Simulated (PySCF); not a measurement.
HCl₅Si₂, triplet, at the geometry of the source list (a higher spin typed on purpose: for a closed-shell molecule this is an excited state); MP2/pc-1 in PySCF.

Input for PySCF:
```python
from pyscf import gto, scf, mp

mol = gto.M(
    atom='''
Cl    1.65900000   -1.91840000    0.81420000
Si    1.17790000   -0.19910000   -0.10660000
Cl    2.19790000    1.30160000    0.75540000
Si   -1.12390000    0.18820000    0.00540000
Cl   -1.83700000    0.34190000    1.89130000
Cl   -1.58630000    1.90450000   -0.96440000
Cl   -2.12550000   -1.31730000   -0.90570000
H     1.63790000   -0.30130000   -1.48950000
''',
    basis='pc-1',
    spin=2,
    verbose=5,
)

mf = scf.UHF(mol)
mf.kernel()

pt = mp.MP2(mf, frozen=35)
pt.kernel()
print('E(MP2) = %.10f' % pt.e_tot)
```

The log (banner, timings and long lists left out):

```
PySCF version 2.14.0

[INPUT] verbose = 5
[INPUT] max_memory = 4000
[INPUT] num. atoms = 8
[INPUT] num. electrons = 114
[INPUT] charge = 0
[INPUT] spin (= nelec alpha-beta = 2S) = 2
[INPUT] symmetry False subgroup None
[INPUT] Mole.unit = angstrom
[INPUT] Symbol           X                Y                Z      unit          X                Y                Z       unit  Magmom
[...]
[INPUT] ---------------- BASIS SET ----------------
[INPUT] l, kappa, [nprim/nctr], expnt,             c_1 c_2 ...
[INPUT] Cl
[...]
                                9521.3            0.0044792 -1.9824e-05    0    0
                                2167.4            0.023 -4.7199e-05 9.0584e-06    0
                                613.74            0.088815 -0.0017713 0.00010695    0
                                199.72            0.25258 -0.0098068 0.0010981    0
                                71.564            0.43921 -0.066719 0.0059898    0
                                26.979            0.31868 -0.088711 0.012762    0
                                6.826             0.034348 0.49396 -0.10307    0
                                2.5767               0 0.65392 -0.25941    0
                                0.55752              0    0 0.64899    0
                                0.19825              0    0    0    1
[...]
                                97.054            0.041644 -1.7356e-06    0
                                30.482            0.1699 -0.0021441    0
                                10.962            0.39275 -0.0091298    0
                                4.1276            0.45045 -0.019906    0
                                1.5338            0.15308 0.15582    0
                                0.51439              0 0.58772    0
                                0.15026              0    0    1
[...]
[INPUT] H
[...]
                                1.8687            0.15564    0
                                0.41821           0.48898    0
                                0.1061               0    1
[...]
[INPUT] Si
[...]
                                6189.6            0.004704 -2.2459e-05    0    0
                                1408.7            0.024136 -4.176e-05 6.0314e-06    0
                                398.77            0.092762 -0.001857 7.4278e-05    0
                                129.69            0.26047 -0.0095113 0.00074023    0
                                46.425            0.44181 -0.0658 0.0040107    0
                                17.455            0.30755 -0.077546 0.0080137    0
                                4.2222            0.029197 0.50303 -0.074091    0
                                1.4933               0 0.63824 -0.21382    0
                                0.27174              0    0 0.61263    0
                                0.098502             0    0    0    1
[...]
                                72.823            0.031981 0.00012637    0
                                22.985            0.13224 -0.0010252    0
                                8.3213            0.32779 -0.0021337    0
                                3.1353            0.45107 -0.018774    0
                                1.1693            0.26345 0.057528    0
                                0.29281              0 0.53571    0
                                0.082704             0    0    1
[...]
nuclear repulsion = 940.564903250429
number of shells = 23
number of NR pGTOs = 287
number of NR cGTOs = 131
basis = pc-1
ecp = {}

******** <class 'pyscf.scf.uhf.UHF'> ********
method = UHF
initial guess = minao
damping factor = 0
level_shift factor = 0
DIIS = <class 'pyscf.scf.diis.CDIIS'>
diis_start_cycle = 1
diis_space = 8
diis_damp = 0
SCF conv_tol = 1e-09
SCF conv_tol_grad = None
SCF max_cycles = 50
direct_scf = True
direct_scf_tol = 1e-13
number electrons alpha = 58  beta = 56
Set gradient conv threshold to 3.16228e-05
E1 = -5856.835054537877  E2 = 2039.1024786947187  Ecoul = 2218.2530471605783  Exc = -179.15056846585958
init E= -2877.16767259273
cond(S) = 608.0258816235992

  alpha mo_energy =
[-1.04857908e+02 -1.04857902e+02 -1.04857044e+02 -1.04856831e+02
 -1.04856826e+02 -6.87115886e+01 -6.87101451e+01 -1.06201617e+01
 -1.06198779e+01 -1.06191901e+01 -1.06187767e+01 -1.06186528e+01
 -8.08494293e+00 -8.08486304e+00 -8.08398936e+00 -8.08377678e+00
 -8.08371521e+00 -8.08204105e+00 -8.08202267e+00 -8.08201735e+00
 -8.08200704e+00 -8.08121857e+00 -8.08120029e+00 -8.08102867e+00
 -8.08101307e+00 -8.08100993e+00 -8.08099874e+00 -6.12874451e+00
 -6.12642123e+00 -4.21876905e+00 -4.21872838e+00 -4.21771641e+00
 -4.21751743e+00 -4.21698241e+00 -4.21547253e+00 -1.34704987e+00
 -1.28094280e+00 -1.17542557e+00 -1.16781288e+00 -1.16207669e+00
 -8.11709074e-01 -7.19219040e-01 -5.76944276e-01 -5.76705154e-01
 -5.63170193e-01 -5.47759124e-01 -5.42480028e-01 -4.91760450e-01
 -4.82359796e-01 -4.81041432e-01 -4.63773761e-01 -4.46851878e-01
 -4.43933778e-01 -4.35245609e-01 -4.26385687e-01 -4.14328040e-01
 -2.89871975e-01  5.24116868e-02  5.48327326e-02  6.34311141e-02
  1.33160763e-01  1.60686794e-01  1.82807707e-01  2.04519408e-01
  3.59055206e-01  3.91103047e-01  4.10790294e-01  4.13145086e-01
  4.33636746e-01  4.40708983e-01  4.65103557e-01  5.61537506e-01
  5.70527076e-01  5.75997278e-01  5.77630508e-01  5.83489710e-01
  5.94121765e-01  6.05685920e-01  6.17868921e-01  6.78403555e-01
  6.81810218e-01  6.87869016e-01  6.97320106e-01  7.06205768e-01
  7.13652634e-01  7.17905017e-01  7.18386683e-01  7.33141669e-01
  7.41409782e-01  7.42611157e-01  7.57024216e-01  7.89653734e-01
  8.56925530e-01  8.96867503e-01  8.97629913e-01  9.02172204e-01
  9.14671048e-01  9.16297957e-01  9.17801767e-01  9.23668934e-01
  9.34400584e-01  9.43251673e-01  9.53670870e-01  9.58073598e-01
  9.61252294e-01  9.81165803e-01  9.87045620e-01  9.93737000e-01
  1.01537153e+00  1.01872045e+00  1.04179229e+00  1.07994596e+00
  1.09741678e+00  1.09968723e+00  1.13849751e+00  1.14002422e+00
[...]
  7.15687414e-01  7.17080030e-01  7.24784350e-01  7.28361473e-01
  7.57157879e-01  7.59895172e-01  7.66830062e-01  7.91607573e-01
  8.45759711e-01  9.03772591e-01  9.06235609e-01  9.07368339e-01
  9.30296037e-01  9.31606850e-01  9.36634094e-01  9.42651427e-01
  9.50517300e-01  9.54175228e-01  9.55321568e-01  9.72920822e-01
  9.73495909e-01  9.87674353e-01  9.88479663e-01  9.97139286e-01
  1.02681172e+00  1.02720304e+00  1.03474195e+00  1.08457872e+00
  1.09720804e+00  1.10248455e+00  1.14009509e+00  1.14017566e+00
  1.15593798e+00  1.16699244e+00  1.18942945e+00  1.23566607e+00
  1.26231599e+00  1.26797210e+00  1.29929475e+00  1.55027903e+00
  1.56070164e+00  1.57167377e+00  1.60840287e+00  1.62590319e+00
  2.21087047e+00  2.22493674e+00  2.77566876e+00]
multiplicity <S^2> = 2.0116414  2S+1 = 3.0077509
E1 = -5853.8093512815485  E2 = 2037.3749917501236  Ecoul = 2216.405170043963  Exc = -179.03017829383953
cycle= 18 E= -2875.869456281  delta_E= -6.68e-10  |g|= 7.63e-06  |ddm|= 0.000122
  alpha mo_energy =
[-1.04834352e+02 -1.04834338e+02 -1.04833214e+02 -1.04833210e+02
 -1.04822469e+02 -6.89047317e+01 -6.88791514e+01 -1.05883166e+01
 -1.05883021e+01 -1.05879200e+01 -1.05879152e+01 -1.05776649e+01
 -8.06083901e+00 -8.06082544e+00 -8.06004518e+00 -8.06003962e+00
 -8.05703756e+00 -8.05702359e+00 -8.05696889e+00 -8.05696826e+00
 -8.05649790e+00 -8.05648294e+00 -8.05580011e+00 -8.05579637e+00
 -8.05135487e+00 -8.04581517e+00 -8.04499621e+00 -6.27409008e+00
 -6.25163394e+00 -4.38933249e+00 -4.38598892e+00 -4.38371393e+00
 -4.36709441e+00 -4.36186952e+00 -4.36080838e+00 -1.18723883e+00
 -1.17237060e+00 -1.14107546e+00 -1.13796979e+00 -1.13613772e+00
 -8.34733146e-01 -7.22656932e-01 -6.31343650e-01 -6.21484515e-01
 -6.13281416e-01 -6.00429663e-01 -5.95061046e-01 -5.40185352e-01
 -5.31384240e-01 -5.30629441e-01 -5.17822428e-01 -5.11198471e-01
 -5.02730382e-01 -4.98053472e-01 -4.93310523e-01 -4.82535010e-01
 -4.82145638e-01 -1.88685795e-01  5.38164525e-02  8.50248655e-02
  1.52370865e-01  1.61875532e-01  1.74357632e-01  1.82962163e-01
  3.24859257e-01  3.49670979e-01  3.62916132e-01  3.76099122e-01
  3.88543983e-01  4.02535590e-01  4.16604437e-01  5.18900217e-01
  5.24765914e-01  5.46216103e-01  5.50211320e-01  5.59051897e-01
  5.71162027e-01  5.82627029e-01  5.87153283e-01  6.55219139e-01
  6.60708984e-01  6.73730670e-01  6.87362694e-01  6.95951075e-01
  6.99130746e-01  7.08723513e-01  7.15455288e-01  7.25004892e-01
  7.47261007e-01  7.50487770e-01  7.60991169e-01  7.79110507e-01
  8.29946272e-01  8.93538199e-01  8.93650640e-01  8.97966435e-01
  9.20752912e-01  9.24790898e-01  9.27487549e-01  9.35230185e-01
  9.36352808e-01  9.46838752e-01  9.48022914e-01  9.63327528e-01
  9.70143548e-01  9.72188312e-01  9.75716970e-01  9.91542321e-01
  1.00592650e+00  1.01720935e+00  1.01973095e+00  1.06737665e+00
  1.08642627e+00  1.09240517e+00  1.13052509e+00  1.13116179e+00
  1.13713038e+00  1.15635474e+00  1.16809387e+00  1.22159321e+00
  1.25100642e+00  1.25623375e+00  1.28116296e+00  1.54199321e+00
  1.55255530e+00  1.56516118e+00  1.60081902e+00  1.62051811e+00
  2.18604386e+00  2.20337169e+00  2.75566794e+00]
  beta  mo_energy =
[-1.04832820e+02 -1.04832806e+02 -1.04831641e+02 -1.04831636e+02
 -1.04819663e+02 -6.89005137e+01 -6.88761984e+01 -1.05867112e+01
 -1.05866943e+01 -1.05861958e+01 -1.05861881e+01 -1.05744974e+01
 -8.05763490e+00 -8.05761742e+00 -8.05723416e+00 -8.05722710e+00
 -8.05512504e+00 -8.05510950e+00 -8.05470715e+00 -8.05469924e+00
 -8.05404558e+00 -8.05402936e+00 -8.05336819e+00 -8.05336367e+00
 -8.04500471e+00 -8.04340286e+00 -8.04068698e+00 -6.26813588e+00
 -6.24766739e+00 -4.38150941e+00 -4.37703810e+00 -4.37647937e+00
 -4.36040483e+00 -4.35668766e+00 -4.35360962e+00 -1.17060141e+00
 -1.15976886e+00 -1.12901441e+00 -1.12601167e+00 -1.11697973e+00
 -7.41874758e-01 -7.01259279e-01 -5.99308668e-01 -5.91088822e-01
 -5.85171196e-01 -5.79446593e-01 -5.63005650e-01 -5.20300927e-01
 -5.14501148e-01 -5.14058595e-01 -5.01196403e-01 -4.94883422e-01
 -4.90393241e-01 -4.85155899e-01 -4.83737757e-01 -4.76185313e-01
 -1.47620409e-01  8.47250815e-02  1.01662391e-01  1.33730886e-01
  1.66024298e-01  1.74646340e-01  1.91095555e-01  2.16358582e-01
  3.45147957e-01  3.71116881e-01  3.81377174e-01  3.89649090e-01
  4.10604568e-01  4.24359843e-01  4.53186874e-01  5.42442786e-01
  5.51302034e-01  5.57162525e-01  5.66708275e-01  5.82918638e-01
  5.86862655e-01  5.90002389e-01  6.09360432e-01  6.67267459e-01
  6.81797390e-01  6.88390728e-01  6.93526012e-01  7.04249951e-01
  7.15686311e-01  7.17079607e-01  7.24783967e-01  7.28361142e-01
  7.57157940e-01  7.59894856e-01  7.66829794e-01  7.91607049e-01
  8.45758789e-01  9.03771522e-01  9.06235923e-01  9.07368406e-01
  9.30295096e-01  9.31606350e-01  9.36634580e-01  9.42651071e-01
  9.50517227e-01  9.54175225e-01  9.55321016e-01  9.72920384e-01
  9.73496343e-01  9.87673844e-01  9.88479630e-01  9.97138440e-01
  1.02681212e+00  1.02720327e+00  1.03474095e+00  1.08457750e+00
  1.09720663e+00  1.10248430e+00  1.14009427e+00  1.14017424e+00
  1.15593760e+00  1.16699212e+00  1.18942838e+00  1.23566481e+00
  1.26231607e+00  1.26797224e+00  1.29929391e+00  1.55027809e+00
  1.56070142e+00  1.57167281e+00  1.60840290e+00  1.62590271e+00
  2.21086904e+00  2.22493526e+00  2.77566689e+00]
multiplicity <S^2> = 2.0116415  2S+1 = 3.007751
E1 = -5853.8093951791725  E2 = 2037.3750356476282  Ecoul = 2216.4052135076777  Exc = -179.03017786004943
Extra cycle  E= -2875.86945628111  delta_E= -1.19e-10  |g|= 5.07e-06  |ddm|= 4.16e-05
converged SCF energy = -2875.86945628111  <S^2> = 2.0116415  2S+1 = 3.007751

******** <class 'pyscf.mp.ump2.UMP2'> ********
nocc = (np.int64(23), np.int64(21)), nmo = (96, 96)
frozen orbitals 35
transform (ia|jb) incore
E(UMP2) = -2876.7184116752  E_corr = -0.848955394084242
E(SCS-UMP2) = -2876.68356497984  E_corr = -0.814108698723267
E_corr(same-spin) = -0.23612050866672
E_corr(oppo-spin) = -0.612834885417522
E(MP2) = -2876.7184116752
```
